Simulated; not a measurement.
Consider the energy change on adding O to slab B from O2 (gas). Reaction: cell B + 1/2 O2 (gas) → cell A. A negative value means that the right-hand side lies lower.

Cell A: a slab of ZrN (rock salt, Fm-3m) cut along (100), 9 atoms, oblique cell of 3.25 × 4.59 Å (10.6 Å²), symmetry P4mm, 9.3 Å thick under 15 Å of vacuum, in-plane vectors held at the crystal's; planes from bottom to top: ZrN × 3 | N | Zr | O, its two faces unlike (dipole correction applied); added, foreign or displaced atoms, above the top plane: O bound to 1 Zr at 1.73 Å; partly filled levels (a metallic host or states in the gap) with PBE; against B it holds O more, on a cell with two atoms a plane; spin state with PBE: run without spin, k-point mesh 13×9×1.
```yaml
crystal:
  lattice:
    - [3.24859, 0.00000, 0.00000]
    - [-3.24859, 3.24859, 0.00000]
    - [0.00000, 0.00000, 24.74358]
  atoms:
    - { symbol: N, position: [0.00000, 0.00000, 0.41073] }
    - { symbol: N, position: [0.00000, 0.50000, 0.31421] }
    - { symbol: N, position: [0.00000, 0.00000, 0.59495] }
    - { symbol: N, position: [0.00000, 0.50000, 0.50153] }
    - { symbol: Zr, position: [0.00000, 0.00000, 0.32069] }
    - { symbol: Zr, position: [0.00000, 0.50000, 0.40964] }
    - { symbol: Zr, position: [0.00000, 0.00000, 0.51243] }
    - { symbol: Zr, position: [0.00000, 0.50000, 0.62166] }
    - { symbol: O, position: [0.00000, 0.50000, 0.69141] }
```

Cell B: a slab of ZrN (rock salt, Fm-3m) cut along (100), 8 atoms, oblique cell of 3.25 × 4.59 Å (10.6 Å²), symmetry P4/nmm, 7.0 Å thick under 16 Å of vacuum, in-plane vectors held at the crystal's; planes from bottom to top: ZrN × 4; all atoms within 0.5 Å of the crystal's sites, so no reconstruction; partly filled levels (a metallic host or states in the gap) with PBE; spin state with PBE: run without spin, k-point mesh 13×9×1.
```
ZrN
1.0
    3.24859     0.00000     0.00000
   -3.24859     3.24859     0.00000
    0.00000     0.00000    22.89130
N Zr
4 4
Direct
  0.00000   0.00000   0.44818
  0.00000   0.50000   0.34781
  0.00000   0.00000   0.65219
  0.00000   0.50000   0.55182
  0.00000   0.00000   0.35439
  0.00000   0.50000   0.45116
  0.00000   0.00000   0.54884
  0.00000   0.50000   0.64561
```

Reference: an isolated O2 molecule (triplet) in a box of 11 × 11 × 13 Å.

Plane-wave PAW calculations with the program, its default PAW set, cutoff 420 eV, 500 eV for r2SCAN. The structures are at rest with PBE, within the held lattices; other levels are single points on them. Neutral cells; Fermi-Dirac smearing of at most 0.05 eV in the solids, energies taken to zero width. The lattices are those relaxed with PBE, so at other levels the solids can be strained, which adds to the spread. A dispersion term (D3(BJ), or D4 for r2SCAN) was computed beside these levels and is taken off wherever the name lacks it. Static lattices, no vibrational contributions. No structure search was made; lower ones may exist. Values are for these cell sizes. Cell A has symmetry P4mm and got no random move, so less symmetric positions, which may lie lower, weren't tried.

Give the value at the level PBE.

-1.88 eV, for cell B + 1/2 O2 (gas) → cell A.

How does the value move with the functional?


| Level | value (eV) | less PBE |
|---|---|---|
| r2SCAN | -2.22 | -0.34 |

The levels span 0.34 eV, from r2SCAN (-2.22) to PBE (-1.88).
